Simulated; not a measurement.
Step by step: formation energy of TiBiNO2 (P4mm) from the elements

Subject: the formation energy of TiBiNO2 (P4mm) from the elements. Reaction: Bi (R-3m) + Ti (hcp) + 1/2 N2 (gas) + O2 (gas) → TiBiNO2 (P4mm). The sign is products less reactants. The value is per atom of the solid.

TiBiNO2 (P4mm), 5 atoms in the cell; this is a structure built by hand that this text hasn't matched to a measured one; spin state with PBE: run without spin. Conventional cell: a = b = 3.7313 Å, c = 4.8563 Å, α = β = γ = 90.00°.

Method: PAW, neutral cells at 0 K with nuclei at rest, on structures from PBE. The program runs with its default PAW set. Other levels take these structures. The lattices are those relaxed with PBE, so at other levels the solids can be strained, which adds to the spread. A dispersion term (D3(BJ), or D4 for r2SCAN) was computed beside these levels and is taken off wherever the name lacks it. The PAW files were made for PBE and serve at the other functionals too. Space groups of crystals are read within 0.01 Å. The runs are scalar-relativistic, without spin-orbit coupling.

Total energies of the cells in eV, at zero smearing width. They compare only within one column; the weights balance every element.

| cell | atoms | weight | r2SCAN | LDA |
|---|---|---|---|---|
| TiBiNO2 (P4mm) | 5 | +2 | -16440.57210 | -16023.39032 |
| Bi (R-3m) | 2 | −1 | -24822.10281 | -24171.64786 |
| Ti (hcp) | 2 | −1 | -5008.73695 | -4900.52481 |
| N2 (gas) | 2 | −1 | -769.61785 | -747.14618 |
| O2 (gas) | 2 | −2 | -1131.96020 | -1104.69203 |

r2SCAN: 2 × (-16440.57210) − (-24822.10281) − (-5008.73695) − (-769.61785) − 2 × (-1131.96020) = -16.766 eV; dividing by 10 atoms gives -1.68 eV/atom.

LDA: 2 × (-16023.39032) − (-24171.64786) − (-4900.52481) − (-747.14618) − 2 × (-1104.69203) = -18.078 eV; dividing by 10 atoms gives -1.81 eV/atom.

What follows from the r2SCAN value: A formula unit of TiBiNO2 has 5 atoms, so it forms with -1.6766 × 5 = -8.383 eV, or -808.8 kJ/mol at 96.485 kJ/mol per eV.
